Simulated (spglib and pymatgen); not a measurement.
# Bi$_{2}$Te$_{2}$WO$_{10}$ structure problem

This cell was written in a non-standard basis with a shifted origin.

```
Bi2Te2WO10
1.0
   -6.34322     2.85386     0.00000
   -0.26980     0.00000    12.47850
    6.34322     2.85386     0.00000
Bi O Te W
4 20 4 2
Direct
  0.94706   0.21354   0.15347
  0.46326   0.71354   0.66967
  0.12906   0.62694   0.97147
  0.64526   0.12694   0.48767
  0.79416   0.41504   0.04817
  0.02376   0.42544   0.81857
  0.28356   0.92624   0.08617
  0.70286   0.57124   0.72887
  0.53056   0.42624   0.33317
  0.47556   0.73164   0.34957
  0.30876   0.41424   0.55497
  0.11676   0.60884   0.29157
  0.32516   0.10884   0.49997
  0.01296   0.71904   0.60317
  0.57876   0.12144   0.03737
  0.70446   0.26924   0.72727
  0.26716   0.23164   0.14117
  0.88946   0.76924   0.91227
  0.01356   0.21904   0.60377
  0.56856   0.91504   0.82257
  0.06176   0.91424   0.30797
  0.79816   0.92544   0.59297
  0.88786   0.07124   0.91387
  0.57936   0.62144   0.03797
  0.33846   0.02934   0.74427
  0.87246   0.52934   0.27827
  0.25386   0.31114   0.89687
  0.71986   0.81114   0.36287
  0.61956   0.42024   0.64397
  0.97276   0.92024   0.99717
```

**Question.** What is the symmetry of this crystal? Give space group, standard cell and sites.

**Answer.** Monoclinic, point group 2/m, Pearson symbol mS60; the primitive cell holds 30 atoms. Sites, in one of the equivalent choices of origin:

Space group C2/c (No. 15); a = 12.6864 Å, b = 5.7077 Å, c = 12.4814 Å, α = γ = 90.00°, β = 91.24°

| atom | site | symmetry | x | y | z |
|---|---|---|---|---|---|
| Bi | 8f | 1 | 0.0910 | 0.2419 | 0.0433 |
| Te | 8f | 1 | 0.1907 | 0.2670 | 0.3591 |
| W | 4e | 2 | 0.0000 | 0.1766 | 0.7500 |
| O | 8f | 1 | 0.0752 | 0.3958 | 0.4386 |
| O | 8f | 1 | 0.0008 | 0.0925 | 0.9010 |
| O | 8f | 1 | 0.1148 | 0.1128 | 0.2448 |
| O | 8f | 1 | 0.2171 | 0.0003 | 0.4512 |
| O | 8f | 1 | 0.3891 | 0.1235 | 0.2560 |

The structure is the DFT-relaxed one (GGA, GGA+U or r2SCAN) of Materials Project entry mp-559837. (spglib and pymatgen; tolerance 0.01 Å.)
